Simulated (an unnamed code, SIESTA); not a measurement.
A SIESTA input for a self-consistent single point of CoO (R3m, 4 atoms in the cell) (DFT, LDA PW92, numerical atomic orbitals DZP, PseudoDojo LDA standard norm-conserving potentials (rewritten from UPF to PSML)):

```
# files in the folder: Co.psml O.psml (PseudoDojo LDA standard)
SystemName  CoO
SystemLabel coo

NumberOfAtoms                4
NumberOfSpecies              2
%block ChemicalSpeciesLabel
  1 27 Co
  2 8 O
%endblock ChemicalSpeciesLabel
LatticeConstant              1.0 Ang
%block LatticeVectors
     1.594356000    0.920502000    5.107750000
    -1.594356000    0.920502000    5.107750000
     0.000000000   -1.841004000    5.107750000
%endblock LatticeVectors
AtomicCoordinatesFormat      ScaledCartesian
%block AtomicCoordinatesAndAtomicSpecies
    -0.000000000   -0.000000000   15.315435143  1
    -0.000000000   -0.000000000    7.653917405  1
     0.000000000   -0.000000000    5.753834405  2
     0.000000000    0.000000000   13.415965073  2
%endblock AtomicCoordinatesAndAtomicSpecies

XC.functional                LDA
XC.authors                   PW92
PAO.BasisSize                DZP
PAO.EnergyShift              0.01 Ry
MeshCutoff                   300 Ry
%block kgrid.MonkhorstPack
    8   0   0  0.0
    0   8   0  0.0
    0   0   8  0.0
%endblock kgrid.MonkhorstPack
OccupationFunction           FD
ElectronicTemperature        0.05 eV
Spin                         polarized
%block DM.InitSpin
  1 +3.00
  2 +3.00
  3 +0.00
  4 +0.00
%endblock DM.InitSpin

MaxSCFIterations             150
SCF.Mixer.Method             Pulay
SCF.Mixer.Weight             0.1
SCF.Mixer.History            8
SCF.DM.Tolerance             1.0E-05
Diag.ParallelOverK           true
WriteForces                  true
Charge.Mulliken              end
```

Give the unnamed-code input for the same structure, mesh, smearing and functional.

One input that does it (others would too):

Input for the unnamed code:
```yaml
crystal:
  lattice:
    - [1.594356, 0.920502, 5.107750]
    - [-1.594356, 0.920502, 5.107750]
    - [0.000000, -1.841004, 5.107750]
  atoms:
    - { symbol: Co, position: [0.999490, 0.999490, 0.999490], spin: 3.0 }
    - { symbol: Co, position: [0.499497, 0.499497, 0.499497], spin: 3.0 }
    - { symbol: O, position: [0.375497, 0.375497, 0.375497] }
    - { symbol: O, position: [0.875530, 0.875530, 0.875530] }
kpoints:
  mp_grid: { grid: [8, 8, 8] }
hamiltonian:
  xc: lda
  pseudopotentials: { paw: { folder: ./paw }, kind: paw }
magnetization:
  spin_polarized: true
scf:
  occupations: { method: fermi_dirac, width: 0.05 }
output:
  forces: true
  eigenvalues: true
  stress: true
```

Basis, cutoffs, solver keys and any potentials are the target program's own. This input uses DFT, LDA (PW92), plane waves, PAW files made with PBE. LDA parametrisations can differ slightly between programs.

The starting cell comes from a database of computed structures (which also holds hypothetical and non-ambient phases and stackings), without a prior relaxation at this level. Its lattice was rescaled by a random factor within 2.5 % of one. For this run, on top of that: lattice scaled by 0.98.
